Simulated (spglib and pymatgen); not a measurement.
# Pr3Sb5Pd6 in Pmmn

Space group Pmmn, origin choice 1 (No. 59); a = 4.464 Å, b = 13.505 Å, c = 10.254 Å, α = β = γ = 90.00°

```json
[
 {"atom": "Pr", "site": "2b", "symmetry": "mm2", "x": "0.5000", "y": "0.0000", "z": "0.2578"},
 {"atom": "Pr", "site": "4e", "symmetry": "m..", "x": "0.0000", "y": "0.1731", "z": "0.7477"},
 {"atom": "Sb", "site": "4e", "symmetry": "m..", "x": "0.0000", "y": "0.3717", "z": "0.0195"},
 {"atom": "Sb", "site": "4e", "symmetry": "m..", "x": "0.0000", "y": "0.1645", "z": "0.3630"},
 {"atom": "Sb", "site": "2b", "symmetry": "mm2", "x": "0.0000", "y": "0.5000", "z": "0.3387"},
 {"atom": "Pd", "site": "4e", "symmetry": "m..", "x": "0.0000", "y": "0.3382", "z": "0.4933"},
 {"atom": "Pd", "site": "2a", "symmetry": "mm2", "x": "0.0000", "y": "0.0000", "z": "0.5127"},
 {"atom": "Pd", "site": "4e", "symmetry": "m..", "x": "0.0000", "y": "0.1813", "z": "0.1080"},
 {"atom": "Pd", "site": "2a", "symmetry": "mm2", "x": "0.0000", "y": "0.0000", "z": "0.9801"}
]
```

Question: Decompose the zone-centre vibrations into irreducible representations and say which are IR or Raman active.

Answer: Point group mmm, 28 atoms in the primitive cell, 84 modes. Γ = 14Ag + 5B1g + 9B2g + 14B3g + 5Au + 14B1u + 14B2u + 9B3u. Acoustic: B1u + B2u + B3u. IR active: 13B1u + 13B2u + 8B3u. Raman active: 14Ag + 5B1g + 9B2g + 14B3g. Silent: 5Au. (Labels as in phonopy's character tables, standard setting.)

Structure: Materials Project mp-542566, relaxed with DFT. By spglib and pymatgen, symprec 0.01 Å.
